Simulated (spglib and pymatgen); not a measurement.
Space group P2₁/c (No. 14); a = 5.123 Å, b = 6.480 Å, c = 14.136 Å, α = 90.00°, β = 96.10°, γ = 90.00°

```
atom  site  symmetry       x       y       z
----  ----  --------  ------  ------  ------
Cs      4e         1  0.5999  0.3799  0.1564
As      4e         1  0.0322  0.3912  0.4217
O       4e         1  0.7939  0.0866  0.0057
F       4e         1  0.1999  0.1839  0.4833
F       4e         1  0.1512  0.7022  0.1464
F       4e         1  0.1274  0.0785  0.1574
F       4e         1  0.2759  0.3830  0.3422
```

Q: Generate every atomic position in the conventional cell.

A: 28 atoms, in fractional coordinates:

```csv
atom,x,y,z
Cs,0.4001,0.6201,0.8436
Cs,0.4001,0.8799,0.3436
Cs,0.5999,0.1201,0.6564
Cs,0.5999,0.3799,0.1564
As,0.0322,0.1088,0.9217
As,0.0322,0.3912,0.4217
As,0.9678,0.6088,0.5783
As,0.9678,0.8912,0.0783
O,0.2061,0.5866,0.4943
O,0.2061,0.9134,0.9943
O,0.7939,0.0866,0.0057
O,0.7939,0.4134,0.5057
F,0.1999,0.1839,0.4833
F,0.1999,0.3161,0.9833
F,0.8001,0.6839,0.0167
F,0.8001,0.8161,0.5167
F,0.1512,0.7022,0.1464
F,0.1512,0.7978,0.6464
F,0.8488,0.2022,0.3536
F,0.8488,0.2978,0.8536
F,0.1274,0.0785,0.1574
F,0.1274,0.4215,0.6574
F,0.8726,0.5785,0.3426
F,0.8726,0.9215,0.8426
F,0.2759,0.1170,0.8422
F,0.2759,0.3830,0.3422
F,0.7241,0.6170,0.6578
F,0.7241,0.8830,0.1578
```

Structure: Materials Project mp-562403, relaxed with DFT. (spglib and pymatgen; tolerance 0.01 Å.)
